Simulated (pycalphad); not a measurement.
# Effect of Cu content in Y-Cu

CALPHAD calculation (pycalphad, COST 507 light-alloy database (1999)), 1 atm. These are 1990s assessments: newer ones move some temperatures and phases. Amounts are mole fractions of atoms. Diffusion is slow at the low end, where real alloys seldom reach equilibrium.

```json
[
 {"alloy": "Y-0.66Cu (at.%)", "liquidus (°C)": "1511", "first solid": "BCC_A2", "solidus (°C)": "797", "phases at 252 °C": "HCP_A3 0.99, CUY 0.01"},
 {"alloy": "Y-0.88Cu (at.%)", "liquidus (°C)": "1506", "first solid": "BCC_A2", "solidus (°C)": "797", "phases at 252 °C": "HCP_A3 0.98, CUY 0.02"},
 {"alloy": "Y-1.32Cu (at.%)", "liquidus (°C)": "1496", "first solid": "BCC_A2", "solidus (°C)": "797", "phases at 252 °C": "HCP_A3 0.97, CUY 0.03"},
 {"alloy": "Y-1.76Cu (at.%)", "liquidus (°C)": "1487", "first solid": "BCC_A2", "solidus (°C)": "797", "phases at 252 °C": "HCP_A3 0.96, CUY 0.04"},
 {"alloy": "Y-3.52Cu (at.%)", "liquidus (°C)": "1462", "first solid": "HCP_A3", "solidus (°C)": "797", "phases at 252 °C": "HCP_A3 0.93, CUY 0.07"}
]
```

Database names, with the compositions (at.%) that they take in these runs: CUY: Y 50 Cu 50. BCC_A2 is bcc; HCP_A3 is hcp.
